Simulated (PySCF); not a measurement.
Gas-phase reaction: SnH2 + F + H → SnH3F

Method: PySCF energies plus ideal-gas RRHO corrections (1 bar). † marks an energy on the PBE0/def2-TZVP geometry and frequencies. CCSD(T) freezes the core. Open shells (unrestricted): F (multiplicity 2, electronic degeneracy 6), H (multiplicity 2); the rest are closed-shell singlets. Spin-orbit splitting is ignored; it lowers the true energy and changes the entropy of F. Sn: scalar-relativistic def2 core potential, no spin-orbit coupling. SnH2, SnH3F: computed as isolated molecules; such fragments, hydroxides, amides, oligomers or adducts are transient or little studied in the gas. CCSD(T) isn't extrapolated to the basis-set limit; its ΔH°(298 K) is -641.8 kJ in def2-SVP and -681.3 kJ in def2-TZVPP. The harmonic model lacks anharmonicity and excited electronic states, which grow with temperature; levels with a mode under 35 cm⁻¹ are left out.

ΔH° and ΔS° at 298 K: BLYP/def2-TZVP† -670 kJ, -240 J/K; CCSD(T)/def2-SVP† -642 kJ, -240 J/K; CCSD(T)/def2-TZVPP† -681 kJ, -240 J/K.

**Question.** With the heat capacities included, give log10 K (1 bar) at 600, 1000, 1600, 1800, 2500 K from BLYP/def2-TZVP†, CCSD(T)/def2-SVP†, CCSD(T)/def2-TZVPP†.

**Answer.** 
| T (K) | BLYP/def2-TZVP† | CCSD(T)/def2-SVP† | CCSD(T)/def2-TZVPP† |
|---|---|---|---|
| 600 | 45.6 | 43.2 | 46.6 |
| 1000 | 22.1 | 20.7 | 22.8 |
| 1600 | 9.0 | 8.1 | 9.3 |
| 1800 | 6.5 | 5.7 | 6.9 |
| 2500 | 1.1 | 0.5 | 1.3 |
